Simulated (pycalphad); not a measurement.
Source of the numbers: pycalphad with the COST 507 light-alloy database (1999); pressure 1 atm. No gas phase is included, though pure Mg would boil below 1610 K. The data set is of 1999 and partly superseded. Phase fractions are per mole of atoms.

### Question
Give the equilibrium state of Mg-77Fe (wt.%) at 1610 K.

### Answer
```
T = 1610.00 K, P = 101325 Pa, N = 1 mol of atoms
G = -93786 J/mol, H = 50167 J/mol, S = 89.41 J/(mol K)  (SER reference)
chemical potentials (J/mol): Mg -98925, Fe -90259
phase             fraction      x(Mg)      x(Fe)
FCC_A1              0.5930     0.0045     0.9955
LIQUID              0.4070     0.9933     0.0067
```

### Question
Give the equilibrium state of Mg-77Fe (wt.%) at 730 K.

### Answer
```
T = 730.00 K, P = 101325 Pa, N = 1 mol of atoms
G = -27528 J/mol, H = 12476 J/mol, S = 54.80 J/(mol K)  (SER reference)
chemical potentials (J/mol): Mg -29686, Fe -26047
phase             fraction      x(Mg)      x(Fe)
BCC_A2              0.5930   4.82e-06     1.0000
HCP_A3              0.4070     1.0000   1.56e-07
```

FCC_A1 is fcc; BCC_A2 is bcc; HCP_A3 is hcp.
